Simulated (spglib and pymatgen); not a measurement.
## Ti3O structure problem

This cell was written in a non-standard basis with a shifted origin.

```yaml
crystal:
  lattice:
    - [-7.46859, -2.25588, -12.96718]
    - [3.49730, 2.87409, 16.16380]
    - [1.18957, 3.69532, -3.36174]
  atoms:
    - { symbol: O, position: [0.10953, 0.99009, 0.45592] }
    - { symbol: O, position: [0.44313, 0.65676, 0.12232] }
    - { symbol: O, position: [0.10925, 0.65676, 0.45620] }
    - { symbol: O, position: [0.10965, 0.32342, 0.45580] }
    - { symbol: O, position: [0.44286, 0.32342, 0.12259] }
    - { symbol: O, position: [0.77607, 0.32342, 0.78938] }
    - { symbol: Ti, position: [0.35020, 0.65230, 0.87755] }
    - { symbol: Ti, position: [0.34853, 0.31762, 0.87725] }
    - { symbol: Ti, position: [0.86526, 0.65729, 0.03986] }
    - { symbol: Ti, position: [0.35353, 0.98962, 0.87272] }
    - { symbol: Ti, position: [0.68790, 0.99000, 0.53959] }
    - { symbol: Ti, position: [0.19328, 0.65230, 0.69651] }
    - { symbol: Ti, position: [0.69273, 0.32882, 0.54972] }
    - { symbol: Ti, position: [0.86894, 0.32796, 0.03447] }
    - { symbol: Ti, position: [0.68820, 0.65729, 0.53919] }
    - { symbol: Ti, position: [0.02586, 0.32796, 0.21525] }
    - { symbol: Ti, position: [0.01573, 0.65182, 0.21192] }
    - { symbol: Ti, position: [0.52559, 0.31762, 0.36213] }
    - { symbol: Ti, position: [0.02626, 0.99535, 0.21692] }
    - { symbol: Ti, position: [0.20379, 0.32882, 0.70086] }
    - { symbol: Ti, position: [0.53098, 0.99000, 0.37217] }
    - { symbol: Ti, position: [0.86459, 0.98962, 0.03866] }
    - { symbol: Ti, position: [0.52679, 0.65182, 0.36166] }
    - { symbol: Ti, position: [0.20332, 0.99535, 0.70019] }
```

### Question
What is the symmetry of this crystal? Give space group, standard cell and sites.

### Answer
Trigonal, point group 32, Pearson symbol hP24; the primitive cell holds 24 atoms. Sites, in one of the equivalent choices of origin:

Space group P312 (No. 149); a = b = 5.1353 Å, c = 14.2353 Å, α = β = 90.00°, γ = 120.00°

```json
[
 {"atom": "Ti", "site": "6l", "symmetry": "1", "x": "0.3387", "y": "0.0005", "z": "0.2555"},
 {"atom": "Ti", "site": "6l", "symmetry": "1", "x": "0.6622", "y": "0.0001", "z": "0.0785"},
 {"atom": "Ti", "site": "6l", "symmetry": "1", "x": "0.0053", "y": "0.3328", "z": "0.5885"},
 {"atom": "O", "site": "2h", "symmetry": "3..", "x": "0.3333", "y": "0.6667", "z": "0.1668"},
 {"atom": "O", "site": "2i", "symmetry": "3..", "x": "0.6667", "y": "0.3333", "z": "0.1669"},
 {"atom": "O", "site": "1b", "symmetry": "3.2", "x": "0.0000", "y": "0.0000", "z": "0.5000"},
 {"atom": "O", "site": "1d", "symmetry": "3.2", "x": "0.3333", "y": "0.6667", "z": "0.5000"}
]
```

The structure is the DFT-relaxed one (GGA, GGA+U or r2SCAN) of Materials Project entry mp-557812. Analysis: spglib and pymatgen, 0.01 Å.
